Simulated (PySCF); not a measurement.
Vertical excitations of a molecule C2H5BFNO from TDA-M06-2X/def2-SVPD in PySCF, as energy in eV (oscillator strength): 7.10 (0.018), 7.21 (0.019), 7.78 (0.013), 7.93 (0.095), 8.14 (0.024), 8.25 (0.001), 8.65 (0.014), 8.68 (0.028), 8.72 (0.001), 8.75 (0.065). Lowest triplet (TDA): 6.53 eV. Geometry optimised at B3LYP-D3(BJ)/def2-SVP. One conformer was computed; it need not be the lowest.

### Question
Identify the compound among the candidates.
(A) C/C=N/B(O)F
(B) NB1OC[C@@H]1F
(C) C=COB(N)F
(D) C/N=C/B(O)F

### Answer
B, NB1OC[C@@H]1F
